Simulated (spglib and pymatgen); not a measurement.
```cif
data_Pr4Se12Yb4
_chemical_formula_sum 'Yb4 Pr4 Se12'
_space_group_name_H-M_alt 'Cmcm'
_space_group_IT_number 63
_space_group_name_Hall '-C 2c 2'
_cell_length_a 4.14542
_cell_length_b 14.53462
_cell_length_c 9.30086
_cell_angle_alpha 90.000
_cell_angle_beta 90.000
_cell_angle_gamma 90.000
loop_
_space_group_symop_operation_xyz
  'x, y, z'
  '-x, -y, -z'
  '-x, -y, z+1/2'
  'x, y, -z+1/2'
  'x, -y, -z'
  '-x, y, z'
  '-x, y, -z+1/2'
  'x, -y, z+1/2'
  'x+1/2, y+1/2, z'
  '-x+1/2, -y+1/2, -z'
  '-x+1/2, -y+1/2, z+1/2'
  'x+1/2, y+1/2, -z+1/2'
  'x+1/2, -y+1/2, -z'
  '-x+1/2, y+1/2, z'
  '-x+1/2, y+1/2, -z+1/2'
  'x+1/2, -y+1/2, z+1/2'
loop_
_atom_site_label
_atom_site_type_symbol
_atom_site_symmetry_multiplicity
_atom_site_Wyckoff_symbol
_atom_site_fract_x
_atom_site_fract_y
_atom_site_fract_z
_atom_site_occupancy
Yb1 Yb 4 a 0.00000 0.00000 0.00000 1
Pr1 Pr 4 c 0.00000 0.24893 0.25000 1
Se1 Se 4 c 0.00000 0.10886 0.75000 1
Se2 Se 8 f 0.00000 0.64064 0.07497 1
```

Which lines does a powder of this crystal give with Cu Kα radiation (λ = 1.54184 Å)?

Simulated powder pattern, Cu Kα, λ = 1.54184 Å (kinematic, ideal powder, no thermal factors, no anomalous dispersion; the 30 strongest lines at most, above 1 %, up to 2θ = 90°):

| 2θ (°) | d (Å) | I/Imax (%) | hkl |
|---|---|---|---|
| 22.30 | 3.986 | 24 | (110) |
| 22.70 | 3.917 | 100 | (022) |
| 28.33 | 3.150 | 57 | (130) |
| 29.95 | 2.983 | 79 | (131) |
| 31.37 | 2.852 | 31 | (023) |
| 34.39 | 2.608 | 80 | (132) |
| 36.72 | 2.447 | 34 | (113) |
| 38.73 | 2.325 | 20 | (004) |
| 39.07 | 2.306 | 34 | (151) |
| 40.84 | 2.210 | 11 | (133) |
| 42.06 | 2.148 | 44 | (062) |
| 42.68 | 2.119 | 38 | (152) |
| 43.67 | 2.073 | 36 | (200) |
| 45.14 | 2.009 | 31 | (114) |
| 46.36 | 1.959 | 16 | (044) |
| 49.77 | 1.832 | 25 | (222) |
| 50.22 | 1.817 | 18 | (080) |
| 54.75 | 1.677 | 12 | (223) |
| 57.54 | 1.602 | 14 | (135) |
| 59.77 | 1.547 | 11 | (204) |
| 61.13 | 1.516 | 9.3 | (026) |
| 62.24 | 1.492 | 28 | (262) |
| 63.47 | 1.466 | 11 | (155) |
| 65.16 | 1.432 | 9.4 | (084)+(192) |
| 65.58 | 1.424 | 12 | (244) |
| 68.70 | 1.366 | 14 | (280) |
| 69.43 | 1.354 | 11 | (193) |
| 74.22 | 1.278 | 8.6 | (332) |
| 78.10 | 1.224 | 9.3 | (226) |
| 81.76 | 1.178 | 8.6 | (284) |

The structure is the DFT-relaxed one (GGA, GGA+U or r2SCAN) of Materials Project entry mp-11786. (spglib and pymatgen; tolerance 0.01 Å.)
